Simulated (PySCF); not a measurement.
Gas-phase reaction: SiCl₂F₂ + 2 F → SiF₂ + 2 ClF

Energies from PySCF, thermal terms from the rigid-rotor harmonic-oscillator model, ideal gas at 1 bar. † marks an energy on the PBE0/def2-TZVP geometry and frequencies; other levels use their own. MP2 freezes the core. Open shells (unrestricted): F (multiplicity 2); the rest are closed-shell singlets. Spin-orbit splitting is ignored; it lowers the true energy and changes the entropy of F. MP2 isn't extrapolated to the basis-set limit.

```csv
level,"ΔH°(298 K), kJ"
BLYP/def2-TZVP†,___
M06-2X/def2-TZVP†,___
MP2/def2-SVP†,___
MP2/def2-TZVPP†,253
PBE/def2-SVP,162
PBE0/def2-SVP†,271
PBE0/def2-TZVP,___
LDA/def2-TZVP†,65
```

Problem. Fill in the missing entries.

Solution. 
- BLYP/def2-TZVP†, ΔH°(298 K), kJ: 123
- M06-2X/def2-TZVP†, ΔH°(298 K), kJ: 240
- MP2/def2-SVP†, ΔH°(298 K), kJ: 293
- PBE0/def2-TZVP, ΔH°(298 K), kJ: 245
